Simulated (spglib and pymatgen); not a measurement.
The cell below is in an arbitrary setting: basis, origin, orientation and order of atoms are not standard.

```
Nb3CrS6
1.0
   -0.56930    13.68684     7.92304
   -6.71631    -4.00703    -6.31706
  -11.93612     6.33440     0.67268
Cr Nb S
2 6 12
Cartesian
 -4.89117  14.41458   7.10897
-10.20343   4.23198  -2.11674
-10.62077   0.47637  -4.62391
 -7.54727   9.32330   2.49614
 -5.33431  10.69323   4.60750
 -9.76029   7.95333   0.38473
 -6.16907   3.18196  -0.40689
 -8.35623   1.77776  -2.52392
-12.62140   4.29552  -2.24098
-13.00423  14.51373   4.97866
-10.03747   9.46354   2.37621
-14.52941   6.77782  -1.81392
 -3.29795   6.84574   2.22824
-12.26724   8.12999   0.29853
-13.34876  10.68430   2.45250
-17.81428   8.01758  -1.73233
 -8.15553   6.95415   1.99421
-10.40632   5.61383  -0.13803
-17.45844  11.85882   0.77399
 -3.66301   3.00153  -0.30199
```

Q: What is the symmetry of this crystal? Give space group, standard cell and sites.

A: Hexagonal, point group 622, Pearson symbol hP20; the primitive cell holds 20 atoms. Sites, in one of the equivalent choices of origin:

Space group P6₃22 (No. 182); a = 5.8043 Å, b = 5.8043 Å, c = 12.2212 Å, α = 90.00°, β = 90.00°, γ = 120.00°

```tsv
atom	site	symmetry	x	y	z
Nb	2a	32.	0.0000	0.0000	0.0000
Nb	4f	3..	0.6667	0.3333	0.0035
Cr	2c	3.2	0.3333	0.6667	0.2500
S	12i	1	0.0034	0.3348	0.1293
```

Structure: Materials Project mp-1189260, relaxed with DFT. (spglib and pymatgen; tolerance 0.01 Å.)
